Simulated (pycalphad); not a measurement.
All values are pycalphad results on the COST 507 light-alloy database (1999) (1 atm), not direct measurements. The data set is of 1999 and partly superseded. Diffusion is slow at the low end, where real alloys seldom reach equilibrium.

Molar enthalpy of Al-8.98Li-0.81Cu (at.%) in equilibrium (SER reference):

```json
[
 {"T (K)": "1100", "H (kJ/mol)": "31.26", "phases": "liquid"},
 {"T (K)": "1060", "H (kJ/mol)": "30.00", "phases": "liquid"},
 {"T (K)": "1020", "H (kJ/mol)": "28.75", "phases": "liquid"},
 {"T (K)": "980", "H (kJ/mol)": "27.49", "phases": "liquid"},
 {"T (K)": "960", "H (kJ/mol)": "26.86", "phases": "liquid"},
 {"T (K)": "940", "H (kJ/mol)": "26.24", "phases": "liquid"},
 {"T (K)": "900", "H (kJ/mol)": "16.97", "phases": "fcc + liquid"},
 {"T (K)": "860", "H (kJ/mol)": "14.00", "phases": "fcc + liquid"},
 {"T (K)": "820", "H (kJ/mol)": "12.32", "phases": "fcc"},
 {"T (K)": "800", "H (kJ/mol)": "11.55", "phases": "fcc + ALCULI_T2"},
 {"T (K)": "780", "H (kJ/mol)": "10.76", "phases": "fcc + ALCULI_T2"},
 {"T (K)": "740", "H (kJ/mol)": "9.30", "phases": "fcc + ALCULI_T2"},
 {"T (K)": "700", "H (kJ/mol)": "7.98", "phases": "fcc + ALCULI_T2"},
 {"T (K)": "660", "H (kJ/mol)": "6.75", "phases": "fcc + ALCULI_T2"},
 {"T (K)": "620", "H (kJ/mol)": "5.35", "phases": "fcc + ALCULI_T2 + ALLI"},
 {"T (K)": "580", "H (kJ/mol)": "4.00", "phases": "fcc + ALCULI_T2 + ALLI"},
 {"T (K)": "540", "H (kJ/mol)": "2.70", "phases": "fcc + ALLI + ALCULI_T2"},
 {"T (K)": "500", "H (kJ/mol)": "1.45", "phases": "fcc + ALLI + ALCULI_T2"},
 {"T (K)": "460", "H (kJ/mol)": "0.24", "phases": "fcc + ALLI + ALCULI_T2"},
 {"T (K)": "420", "H (kJ/mol)": "-0.92", "phases": "fcc + ALLI + ALCULI_T2"}
]
```

Cooling from 940 K to 820 K, across the freezing range, releases 13.9 kJ/mol, or 546 J/g. The slope is 31 J/(mol K) in the liquid and 38 J/(mol K) just below the solidus, where it includes any heat of precipitation. Liquidus 923 K, solidus 832 K. Changes were sought between steps of 20 K, so a narrower field can be missed.

Database names, with the compositions (at.%) that they take in these runs: ALCULI_T2: Al 57 Li 32 Cu 11; ALLI: Al 53 Li 47.
